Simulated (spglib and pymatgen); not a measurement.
**Y(NiGe)$_{2}$ in I4/mmm**

Space group I4/mmm (No. 139); a = 4.0470 Å, b = 4.0470 Å, c = 9.7028 Å, α = 90.00°, β = 90.00°, γ = 90.00°

| atom | site | symmetry | x | y | z |
|---|---|---|---|---|---|
| Y | 2a | 4/mmm | 0.0000 | 0.0000 | 0.0000 |
| Ni | 4d | -4m2 | 0.0000 | 0.5000 | 0.2500 |
| Ge | 4e | 4mm | 0.0000 | 0.0000 | 0.3706 |

**Question.** Generate every atomic position in the conventional cell.

**Answer.** 10 atoms, in fractional coordinates:

| atom | x | y | z |
|---|---|---|---|
| Y | 0.0000 | 0.0000 | 0.0000 |
| Y | 0.5000 | 0.5000 | 0.5000 |
| Ni | 0.0000 | 0.5000 | 0.2500 |
| Ni | 0.0000 | 0.5000 | 0.7500 |
| Ni | 0.5000 | 0.0000 | 0.2500 |
| Ni | 0.5000 | 0.0000 | 0.7500 |
| Ge | 0.0000 | 0.0000 | 0.3706 |
| Ge | 0.0000 | 0.0000 | 0.6294 |
| Ge | 0.5000 | 0.5000 | 0.1294 |
| Ge | 0.5000 | 0.5000 | 0.8706 |

Structure: Materials Project mp-5109, relaxed with DFT. Analysis: spglib and pymatgen, 0.01 Å.
